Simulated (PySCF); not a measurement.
Gas-phase reaction: 2 HOBr ⇌ Br2 + H2O2

Method: PySCF energies plus ideal-gas RRHO corrections (1 bar). † marks an energy on the PBE0/def2-TZVP geometry and frequencies; other levels use their own. 6-31G* has spherical d functions here. All species are closed-shell singlets. B3LYP is the form with VWN-RPA correlation. Br: all electrons, no relativistic terms.

B3LYP/6-31G* gives ΔH°(298 K) = 0 kJ.

### Question
What do PBE/def2-TZVP†, HF/6-31G*, LDA/def2-TZVP† give?

### Answer
PBE/def2-TZVP†: 19 kJ; HF/6-31G*: -8 kJ; LDA/def2-TZVP†: 19 kJ. For scale, ΔH°(298 K) is 0 kJ at this level, 19 kJ at ωB97M-V/def2-TZVP†, and runs from -11 to 33 kJ over the 20 levels computed († marks an energy on the PBE0/def2-TZVP geometry).
